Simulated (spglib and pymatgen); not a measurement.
# PrHSe: a form to analyse

```
CELL_PARAMETERS angstrom
      4.05307     0.00000     0.00000
     -2.02654     3.51006     0.00000
      0.00000     0.00000     8.04043
ATOMIC_POSITIONS crystal
  Pr 0.33333 0.66667 0.25000
  Pr 0.66667 0.33333 0.75000
  H  0.33333 0.66667 0.75000
  H  0.66667 0.33333 0.25000
  Se 0.00000 0.00000 0.00000
  Se 0.00000 0.00000 0.50000
```

Give the reciprocal lattice vectors (with 2π) and the volume of the Brillouin zone.

rows in 1/Å:
```
1.5502  0.8950  0.0000
0.0000  1.7900  0.0000
0.0000  0.0000  0.7814
```

Zone volume 2.169 Å⁻³.

Reduce the Γ-centred 12×12×6 Monkhorst–Pack mesh by symmetry and time reversal: how many points are left?

76 of 864.

Which high-symmetry points and path would a band plot use?

This is not unique; one that fits is the path of Hinuma et al. (seekpath, lattice type hP2): Γ–M, M–K, K–Γ, Γ–A, A–L, L–H, H–A, L–M, H–K.

| point | k1 | k2 | k3 |
|---|---|---|---|
| Γ | 0.0000 | 0.0000 | 0.0000 |
| M | 0.5000 | 0.0000 | 0.0000 |
| K | 0.3333 | 0.3333 | 0.0000 |
| A | 0.0000 | 0.0000 | 0.5000 |
| L | 0.5000 | 0.0000 | 0.5000 |
| H | 0.3333 | 0.3333 | 0.5000 |

Coordinates from mp-1025029 of the Materials Project (computed, not measured). By spglib and pymatgen, symprec 0.01 Å.
